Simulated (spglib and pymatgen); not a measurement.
YbAl7Au3 structure problem

A powder of YbAl7Au3 is trigonal.

Simulated powder pattern, Cu Kα, λ = 1.54184 Å (kinematic, ideal powder, no thermal factors, no anomalous dispersion; the 18 strongest lines at most, above 1 %, up to 2θ = 90°):

```csv
2θ (°),I/Imax (%)
15.12,9.2
24.92,11
25.32,100
33.48,42
35.88,7.8
37.93,11
38.59,44
44.13,35
46.49,19
46.72,28
52.00,11
60.04,6.8
62.15,20
65.84,21
66.59,14
69.83,7.0
73.68,12
88.26,7.7
```

Problem. Assign Miller indices and find the cell.

Solution. Centring R, a = 8.0814 Å, b = 8.0814 Å, c = 21.4401 Å, α = 90.00°, β = 90.00°, γ = 120.00°. Lines: 15.12° (0 1 -1 2), 24.92° (0006), 25.32° (1 1 -2 3), 33.48° (1 1 -2 6), 35.88° (0 1 -1 8), 37.93° (2 1 -3 4), 38.59° (3 0 -3 0), 44.13° (1 1 -2 9), 46.49° (0 3 -3 6)+(3 0 -3 6), 46.72° (2 2 -4 3), 52.00° (2 2 -4 6), 60.04° (2 2 -4 9), 62.15° (4 1 -5 3)+(1 4 -5 3), 65.84° (3 0 -3 12)+(0 3 -3 12), 66.59° (1 4 -5 6)+(4 1 -5 6), 69.83° (3 3 -6 0), 73.68° (4 1 -5 9)+(1 4 -5 9), 88.26° (2 5 -7 3)+(5 2 -7 3). The structure behind the pattern has space group R-3c, hexagonal axes (No. 167); the lines alone need not fix it.

Structure: Materials Project mp-16625, relaxed with DFT. Analysis: spglib and pymatgen, 0.01 Å.
